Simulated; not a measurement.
Bond stretch in AsH, triplet.

- NEVPT4(SD) = FIC NEVPT4(SD) on CASSCF(6,5)/aug-cc-pVDZ, cores with 3d frozen run with an electronic-structure code
- MRCISD+Q = FIC MRCISD+Q on CASSCF(6,5)/aug-cc-pVDZ, cores with 3d frozen
- FCI = full CI/aug-cc-pVDZ, cores with 3d frozen

Energies relative to the lowest point of each curve near equilibrium, in kcal/mol:

| R / Å | NEVPT4(SD) | MRCISD+Q |
|---|---|---|
| 1.21 | 37.8 | 37.7 |
| 1.35 | 10.0 | 10.0 |
| 1.45 | 2.0 | 2.0 |
| 1.53 | 0.0 | 0.0 |
| 1.67 | 2.3 | 2.4 |
| 1.77 | 6.7 | 6.8 |
| 2.06 | 23.3 | 23.6 |
| 3.38 | 58.1 | 58.6 |
| 3.79 | 59.1 | 59.6 |
| 4.65 | 59.6 | 60.1 |
| 5.40 | 59.6 | 60.2 |
| 6.19 | 59.7 | 60.2 |

Q: Predict the corresponding FCI column.

A: 1.21: 37.8; 1.35: 10.0; 1.45: 2.0; 1.53: 0.0; 1.67: 2.4; 1.77: 6.8; 2.06: 23.6; 3.38: 59.1; 3.79: 60.2; 4.65: 60.7; 5.40: 60.8; 6.19: 60.8 (kcal/mol).
